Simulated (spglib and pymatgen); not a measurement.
# Er$_{5}$Mg$_{24}$ in I-43m

Space group I-43m (No. 217); a = 11.168 Å, b = 11.168 Å, c = 11.168 Å, α = 90.00°, β = 90.00°, γ = 90.00°

```csv
atom,site,symmetry,x,y,z
Er,8c,.3m,0.3136,0.3136,0.3136
Er,2a,-43m,0.0000,0.0000,0.0000
Mg,24g,..m,0.0897,0.0897,0.2800
Mg,24g,..m,0.0329,0.3564,0.3564
```

Task: How many optical modes are there at Γ, of which symmetry, and which show in IR and Raman spectra?

Result: Point group -43m, 29 atoms in the primitive cell, 87 modes. Γ = 5A1 + 2A2 + 7E + 9T1 + 13T2. Acoustic: T2. IR active: 12T2. Raman active: 5A1 + 7E + 12T2. Silent: 2A2 + 9T1. (Labels as in phonopy's character tables, standard setting.)

Coordinates from mp-2218 of the Materials Project (computed, not measured). Analysis: spglib and pymatgen, 0.01 Å.
